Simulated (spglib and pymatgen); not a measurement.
```cif
data_Er4Ge12Ni4
_chemical_formula_sum 'Er4 Ni4 Ge12'
_space_group_name_H-M_alt 'Cmmm'
_space_group_IT_number 65
_space_group_name_Hall '-C 2 2'
_cell_length_a 4.09298
_cell_length_b 21.56490
_cell_length_c 4.07091
_cell_angle_alpha 90.000
_cell_angle_beta 90.000
_cell_angle_gamma 90.000
loop_
_atom_site_label
_atom_site_type_symbol
_atom_site_symmetry_multiplicity
_atom_site_Wyckoff_symbol
_atom_site_fract_x
_atom_site_fract_y
_atom_site_fract_z
_atom_site_occupancy
Er1 Er 4 j 0.50000 0.33098 0.50000 1
Ni1 Ni 4 i 0.00000 0.38883 0.00000 1
Ge1 Ge 4 i 0.00000 0.28312 0.00000 1
Ge2 Ge 4 j 0.50000 0.05737 0.50000 1
Ge3 Ge 4 i 0.00000 0.05757 0.00000 1
```

**Question.** Which lines does a powder of this crystal give with Fe Kα radiation (λ = 1.93735 Å)?

**Answer.** Simulated powder pattern, Fe Kα, λ = 1.93735 Å (kinematic, ideal powder, no thermal factors, no anomalous dispersion; the 30 strongest lines at most, above 1 %, up to 2θ = 90°):

```
2θ (°)  I/Imax (%)       hkl
------  ----------  --------
10.31          5.8     (020)
20.70          6.5     (040)
31.61          8.6     (130)
34.70          3.4     (041)
38.09          5.5     (150)
42.12           11     (080)
42.14           26     (061)
42.40          100     (131)
46.35          6.8     (170)
47.64           13     (151)
51.06          6.2     (081)
54.76          8.1     (171)
55.87           21     (190)
56.50           24     (200)
56.84           23     (002)
61.10          3.9  (0 10 1)
63.39          4.3     (191)
66.44          3.3  (1 11 0)
66.50          2.5     (132)
70.48          1.9     (152)
72.20          7.5  (0 12 1)
72.92          4.6     (280)
72.94           11     (261)
73.22          4.6     (082)
73.35          5.7  (1 11 1)
76.27          3.4     (172)
79.61          3.6     (281)
83.79           14     (192)
84.32           16     (202)
87.99          3.1  (2 10 1)
```

Coordinates from mp-1078854 of the Materials Project (computed, not measured). By spglib and pymatgen, symprec 0.01 Å.
